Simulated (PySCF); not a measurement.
Gas-phase reaction: Zn + Cl₂ ⇌ ZnCl₂

Method: PySCF energies plus ideal-gas RRHO corrections (1 bar). † marks an energy on the PBE0/def2-TZVP geometry and frequencies. CCSD(T) freezes the core. All species are closed-shell singlets. B3LYP is the form with VWN-RPA correlation. Zn: all electrons, no relativistic terms. CCSD(T) isn't extrapolated to the basis-set limit; its ΔH°(298 K) is -407.4 kJ in def2-SVP and -396.1 kJ in def2-TZVPP. The harmonic model lacks anharmonicity and excited electronic states, which grow with temperature; levels with a mode under 35 cm⁻¹ are left out. Soft modes under 120 cm⁻¹ make the harmonic entropy rough for ZnCl₂.

```
level                ΔE electronic, kJ  ΔH°(298 K), kJ  ΔS°(298 K), J/K  ΔG°(800 K), kJ
-------------------  -----------------  --------------  ---------------  --------------
B3LYP/def2-TZVP†                  -366            -364             -107            -280
CCSD(T)/def2-TZVPP†               -398            -396             -107            -312
PBE/def2-TZVP†                    -367            -365             -107            -281
ωB97M-V/def2-TZVP†                -400            -398             -107            -314
ωB97X-V/def2-TZVP†                -418            -417             -107            -332
```
ΔH° is lowest at ωB97X-V/def2-TZVP† and highest at B3LYP/def2-TZVP†. No reference value is set beside these.
